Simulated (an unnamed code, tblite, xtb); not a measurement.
System: H2B (cation, charge +1), singlet: symmetric bend, bond length relaxed. Scanned: H-B-H angle. Other coordinates (B-H bond length) were minimised at B3LYP/def2-TZVP.

- GFN1-xTB (xtb)
- CASSCF(4,6)/cc-pVTZ (unnamed code)
- GFN2-xTB, 300 K electronic temperature (tblite)
- FCI/cc-pVTZ = full CI/cc-pVTZ, frozen core run with the unnamed code

Energies relative to the lowest point of each profile, in eV:

| a / ° | GFN1-xTB | CASSCF(4,6)/cc-pVTZ | GFN2-xTB |
|---|---|---|---|
| 180 | 0.000 | 0.000 | 0.000 |
| 170.44 | 0.017 | 0.027 | 0.005 |
| 159.50 | 0.080 | 0.124 | 0.024 |
| 149.46 | 0.180 | 0.278 | 0.064 |
| 140.05 | 0.314 | 0.485 | 0.128 |
| 130.40 | 0.497 | 0.762 | 0.228 |
| 120.80 | 0.729 | 1.110 | 0.373 |
| 109.89 | 1.067 | 1.601 | 0.604 |
| 101.14 | 1.406 | 2.076 | 0.852 |
| 91.80 | 1.849 | 2.671 | 1.195 |
| 80.97 | 2.494 | 3.489 | 1.713 |
| 72.15 | 3.148 | 4.266 | 2.250 |

### Question
Predict the corresponding FCI/cc-pVTZ column.

### Answer
180: 0.000; 170.44: 0.030; 159.50: 0.138; 149.46: 0.309; 140.05: 0.534; 130.40: 0.832; 120.80: 1.202; 109.89: 1.718; 101.14: 2.213; 91.80: 2.827; 80.97: 3.660; 72.15: 4.436 (eV).

The scan ran from 180.0 to 60.0; beyond the range shown the relaxed coordinates jump or full CI changes its symmetry label.
